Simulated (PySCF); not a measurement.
Gas-phase reaction: 2 AlO + 2 Cl + AlH = AlCl₂OH + Al₂O

Energies from PySCF (xtb for GFN2), thermal terms from the rigid-rotor harmonic-oscillator model, ideal gas at 1 bar. S°(298 K) at PBE0/def2-TZVP differs from the NASA 1993 table for Al₂O (+6 J/mol/K); whether the harmonic model or the table's entry is off was not settled. † marks an energy on the PBE0/def2-TZVP geometry and frequencies; other levels use their own. Open shells (unrestricted): AlO (multiplicity 2), Cl (multiplicity 2, electronic degeneracy 6); the rest are closed-shell singlets. GFN2 has no spin-polarisation term. Spin-orbit splitting is ignored; it lowers the true energy and changes the entropy of Cl. B3LYP is the form with VWN-RPA correlation. AlCl₂OH: computed as isolated molecules; such fragments, hydroxides, amides, oligomers or adducts are transient or little studied in the gas. The harmonic model lacks anharmonicity and excited electronic states, which grow with temperature; levels with a mode under 35 cm⁻¹ are left out. Soft modes under 120 cm⁻¹ make the harmonic entropy rough for Al₂O. Warning, point group unlike the PBE0 one: AlCl₂OH (GFN2-xTB).

ΔH° and ΔS° at 298 K: B3LYP/def2-TZVP† -1437 kJ, -379 J/K; BLYP/def2-TZVP† -1367 kJ, -379 J/K; GFN2-xTB -1385 kJ, -383 J/K.

### Question
With the heat capacities included, give log10 K (1 bar) at 500, 800, 1400, 1600, 2500 K from B3LYP/def2-TZVP†, BLYP/def2-TZVP†, GFN2-xTB.

### Answer
```tsv
T (K)	B3LYP/def2-TZVP†	BLYP/def2-TZVP†	GFN2-xTB
500	130.3	123.0	124.7
800	74.1	69.6	70.5
1400	34.0	31.5	32.0
1600	27.4	25.1	25.6
2500	10.7	9.3	9.5
```
